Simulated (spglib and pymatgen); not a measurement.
```cif
data_Ge6Ta10
_chemical_formula_sum 'Ta10 Ge6'
_space_group_name_H-M_alt 'P63/mcm'
_space_group_IT_number 193
_space_group_name_Hall '-P 6c 2'
_cell_length_a 7.65459
_cell_length_b 7.65459
_cell_length_c 5.34657
_cell_angle_alpha 90.000
_cell_angle_beta 90.000
_cell_angle_gamma 120.000
loop_
_atom_site_label
_atom_site_type_symbol
_atom_site_symmetry_multiplicity
_atom_site_Wyckoff_symbol
_atom_site_fract_x
_atom_site_fract_y
_atom_site_fract_z
_atom_site_occupancy
Ta1 Ta 6 g 0.23749 0.23749 0.75000 1
Ta2 Ta 4 d 0.33333 0.66667 0.00000 1
Ge1 Ge 6 g 0.39704 0.39704 0.25000 1
```

**Question.** What layers does a cut along (001) meet, and what is the surface unit cell?

**Answer.** Surface mesh 7.655 Å × 7.655 Å, angle 120.0°, area 50.74 Å². The stacking repeats (up to a lateral shift) every 5.347 Å. Layers (atoms within 0.1 Å grouped), per mesh:

```json
[
 {"layer": "1", "height (Å)": "0.00", "atoms": "Ge3 Ta3", "gap to next (Å)": "1.34"},
 {"layer": "2", "height (Å)": "1.34", "atoms": "Ta2", "gap to next (Å)": "1.34"},
 {"layer": "3", "height (Å)": "2.67", "atoms": "Ge3 Ta3", "gap to next (Å)": "1.34"},
 {"layer": "4", "height (Å)": "4.01", "atoms": "Ta2", "gap to next (Å)": "1.34"}
]
```

Structure: Materials Project mp-17013, relaxed with DFT. Worked out with spglib and pymatgen to 0.01 Å.
